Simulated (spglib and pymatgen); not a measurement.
```cif
data_Dy2Tl2Zn2
_chemical_formula_sum 'Dy2 Zn2 Tl2'
_space_group_name_H-M_alt 'P63/mmc'
_space_group_IT_number 194
_space_group_name_Hall '-P 6c 2c'
_cell_length_a 4.71571
_cell_length_b 4.71571
_cell_length_c 7.27847
_cell_angle_alpha 90.000
_cell_angle_beta 90.000
_cell_angle_gamma 120.000
loop_
_atom_site_label
_atom_site_type_symbol
_atom_site_symmetry_multiplicity
_atom_site_Wyckoff_symbol
_atom_site_fract_x
_atom_site_fract_y
_atom_site_fract_z
_atom_site_occupancy
Dy1 Dy 2 a 0.00000 0.00000 0.00000 1
Zn1 Zn 2 c 0.33333 0.66667 0.25000 1
Tl1 Tl 2 d 0.66667 0.33333 0.25000 1
```

Q: How many optical modes are there at Γ, of which symmetry, and which show in IR and Raman spectra?

A: Point group 6/mmm, 6 atoms in the primitive cell, 18 modes. Γ = 2B1g + 2E2g + 3A2u + B2u + 3E1u + E2u. Acoustic: A2u + E1u. IR active: 2A2u + 2E1u. Raman active: 2E2g. Silent: 2B1g + B2u + E2u. (Labels as in phonopy's character tables, standard setting.)

Coordinates from mp-1018680 of the Materials Project (computed, not measured). (spglib and pymatgen; tolerance 0.01 Å.)
